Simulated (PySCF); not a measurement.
Gas-phase reaction: TiCl4.H2O + 3 H2O ⇌ Ti(OH)4 + 4 HCl

Energies from PySCF (xtb for GFN2), thermal terms from the rigid-rotor harmonic-oscillator model, ideal gas at 1 bar. † marks an energy on the PBE0/def2-TZVP geometry and frequencies; other levels use their own. MP2 freezes the core. 6-31G* has spherical d functions here. All species are closed-shell singlets. B3LYP is the form with VWN-RPA correlation. Adducts (TiCl4.H2O) have no counterpoise correction, and HF, PBE, BLYP, B3LYP and PBE0 lack dispersion. TiCl4.H2O, Ti(OH)4: computed as isolated molecules; such fragments, hydroxides, amides, oligomers or adducts are transient or little studied in the gas. MP2 isn't extrapolated to the basis-set limit.

| level | ΔH°(298 K), kJ |
|---|---|
| B3LYP/6-31G* | [?] |
| GFN2-xTB | [?] |
| MP2/def2-SVP† | [?] |
| PBE0/def2-QZVP† | 104 |
| PBE0/def2-SVP† | 80 |
| ωB97M-V/def2-TZVP† | 84 |

Q: What belongs in the gaps?

A: 
- B3LYP/6-31G*, ΔH°(298 K), kJ: 27
- GFN2-xTB, ΔH°(298 K), kJ: 232
- MP2/def2-SVP†, ΔH°(298 K), kJ: 86
